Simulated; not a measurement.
## Optical spectrum of SnWO4 (Pnna) with electron-hole interaction

Aim: the lowest excitons of SnWO4 (Pnna), their binding, and the absorption edge.

Main program and level: unnamed code; G0W0 and the Bethe-Salpeter equation on LDA, plane waves, PAW.

## 1. Set-up

The structure is orthorhombic, space group Pnna (No. 52). Conventional cell: a = 5.627 Å, b = 11.649 Å, c = 4.997 Å, α = 90.00°, β = 90.00°, γ = 90.00°. Nearest to Sn lie 4 O at 2.18 to 2.39 Å. Nearest to W lie 6 O at 1.80 to 2.14 Å. Nearest to O lie 2 W at 1.80 to 2.14 Å. Nearest to O lie 1 W at 1.89 Å and 2 Sn at 2.18 to 2.39 Å. Farther neighbours and most contacts between anions are not listed.

The cell and positions come from the Crystallography Open Database and are kept as given unless a step says otherwise. Spin-orbit coupling is left out unless a step names it.

## 2. G0W0 for the gap opening

Now the one-shot GW correction: screening in the RPA, then the self-energy of the levels asked for. This step takes hard PAW files.

This step: G0W0 on LDA, plane waves, PAW.

The input, input.yaml:

```yaml
crystal:
  lattice:
    - [5.627, 0.0, 0.0]
    - [0.0, 11.6486, 0.0]
    - [0.0, 0.0, 4.9973]
  atoms:
    - { symbol: Sn, position: [0.25, 0.0, 0.2196] }
    - { symbol: Sn, position: [0.25, 0.5, 0.2804] }
    - { symbol: Sn, position: [0.75, 0.0, 0.7804] }
    - { symbol: Sn, position: [0.75, 0.5, 0.7196] }
    - { symbol: W, position: [0.6677, 0.25, 0.25] }
    - { symbol: W, position: [0.8323, 0.75, 0.25] }
    - { symbol: W, position: [0.3323, 0.75, 0.75] }
    - { symbol: W, position: [0.1677, 0.25, 0.75] }
    - { symbol: O, position: [0.3765, 0.2987, 0.9988] }
    - { symbol: O, position: [0.1235, 0.7013, 0.9988] }
    - { symbol: O, position: [0.3765, 0.2013, 0.5012] }
    - { symbol: O, position: [0.1235, 0.7987, 0.5012] }
    - { symbol: O, position: [0.6235, 0.7013, 0.0012] }
    - { symbol: O, position: [0.8765, 0.2987, 0.0012] }
    - { symbol: O, position: [0.6235, 0.7987, 0.4988] }
    - { symbol: O, position: [0.8765, 0.2013, 0.4988] }
    - { symbol: O, position: [0.1019, 0.3961, 0.6037] }
    - { symbol: O, position: [0.3981, 0.6039, 0.6037] }
    - { symbol: O, position: [0.1019, 0.1039, 0.8963] }
    - { symbol: O, position: [0.3981, 0.8961, 0.8963] }
    - { symbol: O, position: [0.8981, 0.6039, 0.3963] }
    - { symbol: O, position: [0.6019, 0.3961, 0.3963] }
    - { symbol: O, position: [0.8981, 0.8961, 0.1037] }
    - { symbol: O, position: [0.6019, 0.1039, 0.1037] }
kpoints:
  mp_grid: { grid: [4, 2, 4] }
hamiltonian:
  xc: lda
  pseudopotentials: { kind: paw, source: dft }
scf:
  occupations: { method: fixed }
gw:
  n_empty_bands: 1505
  ecut_chi: 160.0
  qp_bands: [v4, c4]
  qp_kpoints: band_edges
  screening: { model: contour_deformation }
```

Launch:

```console
> dft run input.yaml --threads 16 --pin off --max-ram 92160MiB --backend cuda --events-out ev --progress --plain --runs-dir out --devices 1 --max-vram 157GiB
```

Numbers of over 12 decimals in the logs are rounded to 6 here.

The program printed:

```text
GPUs: using 1 of 1 available (devices: 1).
Engine: dft, aarch64-unknown-linux-gnu
Pseudopotentials: kind: paw
Pseudopotential: Sn, paw, valence charge 22, recommended cutoff 640 eV (normal), Sn.paw
Pseudopotential: W, paw, valence charge 28, recommended cutoff 760 eV (normal), W.paw
Pseudopotential: O, paw, valence charge 6, recommended cutoff 930 eV (normal), O.paw
Functional definition: SPW92
  exchange = slater_x
  correlation = pw_c
concurrent solve slots: 9 of 16 are kept, ahead of what memory takes: no pass of the eigensolver takes more rounds on 9
[...]
Crystal: 24 atoms, lattice volume = 327.556 Å³
Basis set: ecut = 930 eV, 21159 PW (Γ)
Bands: 178, of which v1, the nominal top of the filled ones, is band 148 counted from 1 (147 counted from 0)
Symmetry: 8 space group operations
Space group: Pnna (ITA 52), of the structure as read, at distance tolerance 6.9e-5 Å
k-points: 18 of 32
Non-local potential: Sn, projectors of the file, l = 0: 3, l = 1: 3, l = 2: 3, l = 3: 2
Non-local potential: W, projectors of the file, l = 0: 3, l = 1: 3, l = 2: 2, l = 3: 3
Non-local potential: O, projectors of the file, l = 0: 2, l = 1: 2, l = 2: 1
PAW form: soft (Blöchl's): semilocal exchange-correlation on the pseudo side does not see the compensation charge
PAW frozen core: Sn, regenerated for the run's functional, and the local potential with it (the file was generated under x = pbe(κ = 0.804, μ = 0.219515), c = pbe(β = 0.066725))
PAW frozen core: W, regenerated for the run's functional, and the local potential with it (the file was generated under x = pbe(κ = 0.804, μ = 0.219515), c = pbe(β = 0.066725))
[...]
SCF iter   6: F=—  HF=-117711.809898 eV  |F-HF|=—  |Δ(HF+E_count)|=   5.35e-3  Δρ=1.35e-3  dr2=6.85e-3  ethr=1.14e-5  ⟨swp⟩=2.1  Hψ=4084  notcnv=0  defer=502
[...]
SCF iter   9: F=—  HF=-117711.809138 eV  |F-HF|=—  |Δ(HF+E_count)|=   1.41e-5  Δρ=4.61e-5  dr2=5.56e-6  ethr=5.44e-8  ⟨swp⟩=2.0  Hψ=4219  notcnv=0  defer=463
SCF iter  10: F=—  HF=-117711.809138 eV  |F-HF|=—  |Δ(HF+E_count)|=   2.97e-7  Δρ=1.20e-5  dr2=3.89e-7  ethr=1.88e-9  ⟨swp⟩=2.2  Hψ=5102  notcnv=0  defer=463
SCF iter  11: F=-117711.809138 eV  HF=-117711.809138 eV  |F-HF|=5.81e-9  |Δ(HF+E_count)|=   3.89e-8  Δρ=3.27e-6  dr2=2.05e-8  ethr=3.38e-11  ⟨swp⟩=12.7  Hψ=15422  notcnv=0
SCF 1 converged in 11 iterations: F = -117711.809138 eV  dr2 = 2.05e-8
[...]
SCF converged after 11 iterations
[...]
9   152     12.5651   -15.3900    -4.2913   -20.4945  0.7512    13.3933    13.3783  root
    10   145      9.5399   -21.0328     2.2616   -18.4327  0.7441     9.1990     9.2015  root
    10   146      9.5399   -21.0328     2.2616   -18.4327  0.7441     9.1990     9.2015  root
    10   147     10.1801   -20.7208     1.8063   -18.6378  0.7512     9.9021     9.9034  root
    10   148     10.1801   -20.7208     1.8063   -18.6378  0.7512     9.9021     9.9034  root
    10   149     12.3003   -15.7949    -4.4694   -21.1275  0.7499    13.1813    13.1635  root
    10   150     12.3003   -15.7949    -4.4694   -21.1275  0.7499    13.1813    13.1635  root
    10   151     12.5861   -15.8452    -4.3365   -21.0175  0.7477    13.4386    13.4219  root
[...]
17   149     12.2818   -15.6364    -4.3592   -20.8391  0.7552    13.1403    13.1252  root
    17   150     12.2818   -15.6364    -4.3592   -20.8391  0.7552    13.1403    13.1252  root
    17   151     12.6020   -16.2292    -4.2901   -21.3711  0.7441    13.4719    13.4539  root
    17   152     12.6020   -16.2292    -4.2901   -21.3711  0.7441    13.4719    13.4539  root
```

It took 4.6 min on 1 × NVIDIA GB200 with 16 threads of Arm Neoverse V2, shared host; peak memory 19 GiB.

This step gave:

- bands summed: 1653
- RPA ε∞ on this mesh (eigenvalues): 6.318, 6.536, 7.761
- plane waves in the screening matrix: 1517
- q-points in the mesh: 32
- G0W0 gap on the mesh: 2.498 eV
- k of the valence top: 0, 0, 0.25
- k of the conduction bottom: 0, 0, 0
- starting gap on the mesh: 1.357 eV
- Z at the valence top: 0.7552
- Z at the conduction bottom: 0.7578
- least direct G0W0 gap on the computed points: 2.554 eV

The gap on the mesh goes from 1.36 eV to 2.50 eV, a correction of +1.14 eV. Between the two edge states, bare exchange in place of the xc potential would open the gap by 7.13 eV, and correlation takes back 5.99 eV.

The least gap on the mesh changes by +1.141 eV and the levels at the start's least direct gap part by 1.124 eV; the latter is taken as a rigid shift (scissors) of the empty bands in the next step. The G0W0 run used hard PAW files, the next step default PAW.

## 3. The Bethe-Salpeter equation

Optical absorption needs the electron-hole interaction, solved here in a basis of vertical transitions on the mesh. The screening is rebuilt for this mesh, statically, with 532 empty bands and 150 eV, which need not match the G0W0 run that gave the shift.

This step: Bethe-Salpeter equation with static RPA screening on LDA, plane waves, PAW.

Edit input.yaml of step 2 so:

```diff
@@ -34,3 +34,2 @@
   xc: lda
-  pseudopotentials: { kind: paw, source: dft }
 scf:
@@ -38,6 +37,14 @@
 gw:
-  n_empty_bands: 1505
-  ecut_chi: 160.0
-  qp_bands: [v4, c4]
-  qp_kpoints: band_edges
-  screening: { model: contour_deformation }
+  n_empty_bands: 532
+  ecut_chi: 150
+  qp_bands: [v1, c1]
+  qp_kpoints: []
+  bse:
+    transition_bands: [v22, c12]
+    qp_source: scissors
+    spin: both
+    broadening: 0.15
+    e_max: 7
+    de: 0.05
+    n_excitons: 12
+    scissors: 1.124
```

The program printed:

```text
GPUs: using 1 of 1 available (devices: 1).
[...]
Crystal: 24 atoms, lattice volume = 327.556 Å³
Basis set: ecut = 420 eV, 6429 PW (Γ)
Bands: 128, of which v1, the nominal top of the filled ones, is band 104 counted from 1 (103 counted from 0)
[... 1 set-up line left out ...]
[...]
k-points: 18 of 32
[...]
SCF iter   1: F=—  HF=-72927.611559 eV  |F-HF|=—  |Δ(HF+E_count)|=         —  Δρ=1.86e-2  dr2=1.05e0  ethr=1.77e-3  ⟨swp⟩=5.0  Hψ=7311  notcnv=0  defer=390
[...]
SCF iter   9: F=-72927.369436 eV  HF=-72927.369436 eV  |F-HF|=9.90e-10  |Δ(HF+E_count)|=   1.34e-8  Δρ=1.29e-6  dr2=6.96e-9  ethr=4.81e-11  ⟨swp⟩=9.9  Hψ=8318  notcnv=0
SCF 1 converged in 9 iterations: F = -72927.369436 eV  dr2 = 6.96e-9
[...]
SCF converged after 9 iterations
[...]
--- G₀W₀: static screening alone, 32 q-points, 532 empty bands' worth ---
  eigenvalues of the whole cell's RPA ε∞ on this k-mesh (on a slab, of 1 + 4πα/V) = 6.3107, 6.5303, 7.7619; static W/v taken at q = 0 is 0.146492
  no quasiparticle row is asked (gw.qp_kpoints: []): no self-energy is formed
--- BSE, the full Hamiltonian: transition bands 83..116 (1-based), QP source scissors Δ = 1.1240 eV, η = 0.1500 eV ---
  direct gap over the transition bands E_g = 2.5464 eV
  independent-particle ε₂ (isotropic): the first peak in photon energy that reaches 0.5 of the largest value on the photon grid stands at 3.5500 eV
  singlet: D = 8472 transitions (at most N_k N_v N_c = 32·24·12), matrices of 143.57 MB by symmetry, their asymmetry as assembled 8.07e-18
    solver: dense (8472 poles)
    ε₂ (isotropic): the first peak in photon energy that reaches 0.5 of the largest value on the photon grid stands at 3.0000 eV
    lowest excitons Ω (binding E_g − Ω): Ω1 = 2.2527 eV (0.2938 eV) Ω2 = 2.2581 eV (0.2883 eV) Ω3 = 2.2644 eV (0.2821 eV)
  triplet (exchange-off; dark — its exciton energies are the physical product): D = 8472 transitions (at most N_k N_v N_c = 32·24·12), matrices of 143.57 MB by symmetry, their asymmetry as assembled 8.04e-18
    solver: dense (8472 poles)
[...]
```

Elapsed: 31 s, on 1 × NVIDIA GB200 with 16 threads; peak memory 6.6 GiB; 2 min of CPU time.

This step gave:

```yaml
rpa_eps_infinity_on_this_mesh_eigenvalues: 6.311, 6.530, 7.762
lowest_singlet_exciton: 2.253 eV
binding_of_the_lowest_state_below_the_direct_gap: 0.2938 eV
first_strong_exciton_over_a_fiftieth_of_the_strongest_listed: 2.264 eV
direct_gap_of_the_transition_levels: 2.546 eV
transitions_in_the_window: 8472
lowest_triplet_exciton: 2.232 eV
triplet_binding: 0.3144 eV
```

The binding is 1.1 times the screened Coulomb term of one mesh cell (0.27 eV), so it is not shown settled.

The lowest singlet stands at 2.253 eV, 0.294 eV under the least direct gap on its mesh.

Singlet. Exciton lines, with heights relative to the strongest:

```csv
position (eV),label,"weight, relative"
2.253,binding 0.294 eV,0.0
2.258,binding 0.288 eV,0.0
2.264,binding 0.282 eV,22
2.266,binding 0.281 eV,0.0
2.378,binding 0.168 eV,0.0
2.379,binding 0.167 eV,100
2.388,binding 0.158 eV,0.0
2.398,binding 0.148 eV,0.0
2.403,binding 0.144 eV,0.0
2.405,binding 0.142 eV,2.7
2.445,binding 0.101 eV,0.0
2.447,binding 0.100 eV,0.0
```

Labels count from the least direct gap. A state built on deeper or higher bands can be bound though it lies near or above that gap.

The ε₂ has structure finer than the step of the table below, so its rows give means over 0.25 eV, whole bins alone (the curve runs from 0 to 7 eV). Peaks (eV: height): BSE xx 3.000: 4.98, 3.600: 4.54, 5.000: 4.92; BSE yy 3.700: 12.0; BSE zz 3.700: 5.53, 5.050: 5.52; no interaction, no local fields xx 5.500: 6.16; no interaction, no local fields yy 4.300: 12.8.

Lorentzian half-width 0.15 eV; transition window only. Limits: finite bands, cutoff and mesh; no spin-orbit coupling; exciton not shown settled in the k mesh. The ε₂ by photon energy; means over each step:

```csv
photon energy (eV),BSE xx,BSE yy,BSE zz,"no interaction, no local fields xx","no interaction, no local fields yy","no interaction, no local fields zz"
0.25,0.0111,0.0190,0.0118,0.00845,0.0153,0.00919
0.50,0.0229,0.0392,0.0243,0.0173,0.0314,0.0188
0.75,0.0362,0.0621,0.0383,0.0270,0.0490,0.0292
1.00,0.0522,0.0897,0.0549,0.0382,0.0692,0.0410
1.25,0.0727,0.125,0.0760,0.0517,0.0936,0.0549
1.50,0.101,0.176,0.105,0.0690,0.125,0.0723
1.75,0.143,0.254,0.149,0.0925,0.166,0.0954
2.00,0.218,0.408,0.233,0.128,0.228,0.129
2.25,0.397,0.855,0.416,0.189,0.333,0.190
2.50,0.754,1.37,0.632,0.339,0.592,0.335
2.75,1.65,2.73,1.51,0.621,0.970,0.455
3.00,4.36,5.70,3.59,1.07,1.65,0.816
3.25,3.97,6.42,3.86,2.99,4.06,2.09
3.50,4.15,7.91,4.59,3.58,6.30,2.66
3.75,3.84,11.2,5.12,3.16,6.52,3.35
4.00,3.09,8.96,3.96,3.57,9.09,4.76
4.25,3.07,6.88,3.90,3.32,12.4,5.23
4.50,3.04,4.57,3.85,3.65,11.4,4.65
4.75,3.90,3.07,4.83,4.23,8.81,4.34
5.00,4.84,3.09,5.46,3.86,5.57,4.68
5.25,4.05,3.64,4.62,4.49,4.65,6.68
5.50,3.49,3.32,3.61,5.92,5.19,8.52
5.75,3.00,3.13,3.07,5.71,5.23,8.06
6.00,2.39,2.79,2.89,5.58,5.52,7.19
6.25,2.26,2.71,2.63,4.13,4.73,5.64
6.50,2.05,2.61,2.31,3.17,4.31,4.46
6.75,1.54,2.40,1.86,2.22,3.66,3.17
```

## 4. What came out

* direct gap of the transition levels: 2.546 eV
* lowest singlet exciton: 2.253 eV (not shown settled in the k mesh)
* binding of the lowest state below the direct gap: 0.294 eV (not shown settled in the k mesh)
* first strong exciton (over a fiftieth of the strongest listed): 2.264 eV (not shown settled in the k mesh)
* lowest triplet exciton: 2.232 eV (not shown settled in the k mesh)
* BSE settings: 4×2×4 mesh, bands v22 to c12, scissors 1.124 eV, screening to 150 eV, broadening 0.15 eV
* known limits: not at the basis limit; no spin-orbit coupling

What this shows: The lowest singlet lies at 2.253 eV, 0.294 eV below the direct gap of 2.546 eV; it is dark (under 2 % of the strongest listed), and the first strong state is at 2.264 eV. The lowest triplet lies 21 meV below the lowest singlet, which need not be its partner. Averaged over the axes and within the window, the tallest peak of ε₂ lies at 4.2 eV without the electron-hole interaction and at 3.7 eV with it (not always the same feature), and its height goes from 7.0 to 7.2; the share of the area under ε₂ that lies below the direct gap goes from 1 % (broadening alone) to 3 %. One cell of this mesh carries a screened Coulomb term of about 0.27 eV (Madelung constant of a cube times e² over ε∞ and the supercell's size, a rough estimate for this lattice), and the binding is 1.1 times that, so this mesh alone does not show it settled. A rigid shift treats all transitions alike. In the G0W0 table the openings from the upper filled bands to the empty bands at the same k run from +1.02 to +1.23 eV (median +1.16), where the shift is +1.12 eV, so peaks stand off by such differences. Screening is static and electronic alone, with no phonons, and the spectrum holds only transitions inside the band window. The many-body steps are scalar-relativistic: spin-orbit coupling is not in them.

[Paths, hosts, dates, memory and timing lines, banners, echoed tables and standing remarks are left out of the program output.]

[Logs are printed without paths, hosts, clocks, repeated set-up lines and the standing remarks that a program may print on its own settings, such as how far it seeks lower states.]

[Runs of the session that timed out or met a known fault of the program may be left out.]

[Cells called generated may have been cut or substituted from an entry of the Crystallography Open Database or the Materials Project.]

[Hosts, paths, dates, database ids (printed as entryN), source tags and the programs' standing remarks are cut or masked in the printed files.]
